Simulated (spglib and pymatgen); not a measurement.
Simulated powder pattern, Co Kα, λ = 1.79026 Å (kinematic, ideal powder, no thermal factors, no anomalous dispersion; the 14 strongest lines at most, above 1 %, up to 2θ = 90°):

```csv
2θ (°),I/Imax (%)
26.00,20
26.06,19
26.78,16
37.14,89
37.67,100
37.71,100
46.38,42
53.48,29
53.60,29
55.18,18
67.28,38
67.36,38
68.40,40
79.14,18
```

Problem. Pick the candidate that matches the pattern.
(A) BaYFe2O5, P4/mmm (No. 123), a = b = 3.9835 Å, c = 7.6111 Å, α = β = γ = 90.00°
(B) Ba3DyRu2O9, P6₃/mmc (No. 194), a = b = 5.9586 Å, c = 14.5986 Å, α = β = 90.00°, γ = 120.00°
(C) BaDyFe2O5, Pmma (No. 51), a = 7.9409 Å, b = 3.9787 Å, c = 7.7314 Å, α = β = γ = 90.00°
(D) Ba2TaFeO6, Fm-3m (No. 225), a = b = c = 8.2022 Å, α = β = γ = 90.00°

Solution. C, BaDyFe2O5, Pmma (No. 51), a = 7.9409 Å, b = 3.9787 Å, c = 7.7314 Å, α = β = γ = 90.00°

Other candidates: Ba2TaFeO6, DFT-relaxed, Materials Project mp-1205671; Ba3DyRu2O9, DFT-relaxed, Materials Project mp-541720; BaYFe2O5, DFT-relaxed, Materials Project mp-20946.

Structure: Materials Project mp-24971, relaxed with DFT. By spglib and pymatgen, symprec 0.01 Å.
